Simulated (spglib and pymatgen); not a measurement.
Ba2Tb2Co4O11 in Pmmm

Space group Pmmm (No. 47); a = 3.921 Å, b = 7.689 Å, c = 7.865 Å, α = β = γ = 90.00°

| atom | site | symmetry | x | y | z |
|---|---|---|---|---|---|
| Ba | 2s | mm2 | 0.5000 | 0.0000 | 0.2495 |
| Tb | 2t | mm2 | 0.5000 | 0.5000 | 0.2720 |
| Co | 2m | m2m | 0.0000 | 0.2600 | 0.0000 |
| Co | 2n | m2m | 0.0000 | 0.2540 | 0.5000 |
| O | 4u | m.. | 0.0000 | 0.3029 | 0.2295 |
| O | 2p | m2m | 0.5000 | 0.2780 | 0.5000 |
| O | 2o | m2m | 0.5000 | 0.3157 | 0.0000 |
| O | 1a | mmm | 0.0000 | 0.0000 | 0.0000 |
| O | 1g | mmm | 0.0000 | 0.5000 | 0.5000 |
| O | 1c | mmm | 0.0000 | 0.0000 | 0.5000 |

Problem. List all atoms of the conventional cell.

Solution. 19 atoms, in fractional coordinates:

```csv
atom,x,y,z
Ba,0.5000,0.0000,0.2495
Ba,0.5000,0.0000,0.7505
Tb,0.5000,0.5000,0.2720
Tb,0.5000,0.5000,0.7280
Co,0.0000,0.2600,0.0000
Co,0.0000,0.7400,0.0000
Co,0.0000,0.2540,0.5000
Co,0.0000,0.7460,0.5000
O,0.0000,0.3029,0.2295
O,0.0000,0.3029,0.7705
O,0.0000,0.6971,0.2295
O,0.0000,0.6971,0.7705
O,0.5000,0.2780,0.5000
O,0.5000,0.7220,0.5000
O,0.5000,0.3157,0.0000
O,0.5000,0.6843,0.0000
O,0.0000,0.0000,0.0000
O,0.0000,0.5000,0.5000
O,0.0000,0.0000,0.5000
```

The structure is the DFT-relaxed one (GGA, GGA+U or r2SCAN) of Materials Project entry mp-22456. Analysis: spglib and pymatgen, 0.01 Å.
